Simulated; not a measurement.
C4H5ClSi, SMILES C=CC#C[SiH2]Cl.

Geometry: r2SCAN-D4/def2-SVP. A frequency run showed that this geometry is not a minimum. The structure was generated by enumeration, and PubChem lists no compound with its InChIKey, so it may never have been made.

Two levels are set side by side: PBE/def2-SVPD and CAM-B3LYP/def2-SVPD. Energy differences of separate SCF runs at the same geometry; the states with an electron removed or added have multiplicity 2 and 2. Differences are taken from unrounded values.

```json
[
 {"quantity": "vertical ionisation energy (eV)", "CAM-B3LYP": "9.39"},
 {"quantity": "vertical singlet–triplet gap (eV)", "CAM-B3LYP": "3.29"}
]
```

### Question
What does PBE give, and how far is it from CAM-B3LYP? (An estimate is asked for; the answer gives what the named calculation found.)

### Answer

```tsv
quantity	PBE	PBE minus CAM-B3LYP
vertical ionisation energy (eV)	9.09	-0.29
vertical singlet–triplet gap (eV)	3.20	-0.09
```
